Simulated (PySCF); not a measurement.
A homologous series of growing length: n-germane fluoro/fluoro. All species are isolated molecules in the gas phase. One relaxed conformer stands for each flexible species; it need not be the lowest. Strings in code marks are SMILES.

The HOMO from two functionals at the same geometries (PBE-D3(BJ)/def2-SVP), both in PySCF: PBE-D3(BJ)/def2-TZVP and PBE0-D3(BJ)/def2-TZVP. 

| species | PBE-D3(BJ)/def2-TZVP (eV) |
|---|---|
| n = 2 (`[F][GeH2][GeH2][F]` (F–Ge–Ge–F torsion 177°)) | -7.29 |
| n = 3 (`[F][GeH2][GeH2][GeH2][F]` (F–Ge–Ge–Ge torsion 178°, Ge–Ge–Ge–F torsion 178°)) | -7.12 |
| n = 5 (`[F][GeH2][GeH2][GeH2][GeH2][GeH2][F]`) | -6.69 |
| n = 6 (`[F][GeH2][GeH2][GeH2][GeH2][GeH2][GeH2][F]`) | -6.55 |
| n = 7 (`[GeH2]([GeH2][GeH2][GeH2][GeH2][GeH2][F])[GeH2][F]`) | -6.44 |
| n = 8 (`[F][GeH2][GeH2][GeH2][GeH2][GeH2][GeH2][GeH2][GeH2][F]`) | -6.34 |

**Question.** What does PBE0-D3(BJ)/def2-TZVP give for each?

**Answer.** 
- n = 2 (`[F][GeH2][GeH2][F]` (F–Ge–Ge–F torsion 177°)): -8.57
- n = 3 (`[F][GeH2][GeH2][GeH2][F]` (F–Ge–Ge–Ge torsion 178°, Ge–Ge–Ge–F torsion 178°)): -8.30
- n = 5 (`[F][GeH2][GeH2][GeH2][GeH2][GeH2][F]`): -7.72
- n = 6 (`[F][GeH2][GeH2][GeH2][GeH2][GeH2][GeH2][F]`): -7.54
- n = 7 (`[GeH2]([GeH2][GeH2][GeH2][GeH2][GeH2][F])[GeH2][F]`): -7.39
- n = 8 (`[F][GeH2][GeH2][GeH2][GeH2][GeH2][GeH2][GeH2][GeH2][F]`): -7.27
Over these rows, drawn at random from the members with no instability flagged (it was tested for open shells, ions and some series alone), PBE minus PBE0-D3(BJ): mean +1.06 eV, from +0.93 eV to +1.28 eV.
